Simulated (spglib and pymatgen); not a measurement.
An unreduced description of a crystal follows.

```xyz
6
Lattice="0.9616 -5.2424 1.2575 -4.0461 4.7959 -0.7602 2.0425 1.8722 -5.6809" Properties=species:S:1:pos:R:3 pbc="T T T"
B      0.8627     1.2169    -3.5281
B     -2.5156     3.7902    -2.1413
La     0.1948     3.4396    -5.6752
Rh    -0.3456    -0.1177    -2.2060
Rh    -0.8264     2.5035    -2.8347
Rh    -1.8282     5.8376    -6.0553
```

### Question
Find the space group, the conventional cell and the occupied Wyckoff positions.

### Answer
Hexagonal, point group 6/mmm, Pearson symbol hP6; the primitive cell holds 6 atoms. Sites, in one of the equivalent choices of origin:

Space group P6/mmm (No. 191); a = b = 5.476 Å, c = 3.156 Å, α = β = 90.00°, γ = 120.00°

| atom | site | symmetry | x | y | z |
|---|---|---|---|---|---|
| La | 1a | 6/mmm | 0.0000 | 0.0000 | 0.0000 |
| B | 2c | -6m2 | 0.3333 | 0.6667 | 0.0000 |
| Rh | 3g | mmm | 0.5000 | 0.5000 | 0.5000 |

The structure is the DFT-relaxed one (GGA, GGA+U or r2SCAN) of Materials Project entry mp-3465. Worked out with spglib and pymatgen to 0.01 Å.
